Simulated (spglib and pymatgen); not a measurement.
TbS2: one structure

```
TbS2
1.0
    3.86643     0.00000     0.00000
    0.00000     3.86643     0.00000
    0.00000     0.00000     7.97259
Tb S
2 4
Cartesian
  0.00000   1.93321   2.17995
  1.93321   0.00000   5.79264
  0.00000   0.00000   0.00000
  1.93321   1.93321   0.00000
  1.93321   0.00000   2.93312
  0.00000   1.93321   5.03947
```

Task: What is the symmetry of this crystal? Give space group, standard cell and sites.

Result: Tetragonal, point group 4/mmm, Pearson symbol tP6; the primitive cell holds 6 atoms. Sites, in one of the equivalent choices of origin:

Space group P4/nmm, origin choice 1 (No. 129); a = b = 3.866 Å, c = 7.973 Å, α = β = γ = 90.00°

```tsv
atom	site	symmetry	x	y	z
Tb	2c	4mm	0.0000	0.5000	0.2734
S	2a	-4m2	0.0000	0.0000	0.0000
S	2c	4mm	0.5000	0.0000	0.3679
```

Structure: Materials Project mp-7135, relaxed with DFT. Analysis: spglib and pymatgen, 0.01 Å.
